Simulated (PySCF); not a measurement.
Calculation: PBE-D3(BJ)/def2-TZVP // PBE0-D3(BJ)/def2-SVP (PySCF). All species are isolated molecules in the gas phase. One relaxed conformer stands for a flexible species; it need not be the lowest. 

Reference species (SMILES): `[Ge]([Br])([Br])([Br])[Br]` (neutral, multiplicity 1).

The HOMO–LUMO gap comes out as 3.76 eV and the S1 oscillator strength comes out as 0.000.

Changed species: `C[O][Ge]([Br])([Br])[O]C` (C–O–Ge–Br torsion -179°, Br–Ge–O–C torsion 63°) (2 of 4 Br replaced by OCH3; the reference has 0 of 4 Br replaced by OCH3).

Question: What does the change do to the HOMO–LUMO gap and S1 oscillator strength?

Answer: the HOMO–LUMO gap increases by 0.75 eV, to 4.51 eV; the S1 oscillator strength stays essentially unchanged.
